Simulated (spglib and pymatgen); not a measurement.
# BaHf(BO3)2: a form to analyse

BaHf(BO₃)₂: trigonal, a = 5.1913 Å, b = 5.1913 Å, c = 34.3990 Å, α = 90.00°, β = 90.00°, γ = 120.00°.

Q: Give the spacings of the planes (311) and (-2 1 1) and the angle between them.

A: d(311) = 1.246 Å, d(-2 1 1) = 2.588 Å, angle between normals 135.7°; both lie in the zone [0 -1 1].

Q: Compute d for (3 0 -1) and (0 -1 3) and their interplanar angle.

A: d(3 0 -1) = 1.497 Å, d(0 -1 3) = 4.186 Å, angle between normals 118.7°; both lie in the zone [-1 -9 -3].

Q: Give the spacings of the planes (3 3 -2) and (2 -1 0) and the angle between them.

A: d(3 3 -2) = 0.864 Å, d(2 -1 0) = 2.596 Å, angle between normals 60.0°; both lie in the zone [-2 -4 -9].

Coordinates from mp-1105495 of the Materials Project (computed, not measured). (spglib and pymatgen; tolerance 0.01 Å.)
